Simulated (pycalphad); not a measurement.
CALPHAD calculation (pycalphad, COST 507 light-alloy database (1999)), 1 atm. The data set is of 1999 and partly superseded. Phase fractions are per mole of atoms.

Question: Give the equilibrium state of Al-32.93Cu (wt.%) at 277 °C.

Answer: ALCU_THETA, fraction 0.518, with 53.9 Cu wt.%; FCC_A1, fraction 0.482, with 0.35 Cu wt.%.

Database names, with the compositions (at.%) that they take in these runs: ALCU_THETA: Al 67 Cu 32. FCC_A1 is fcc.
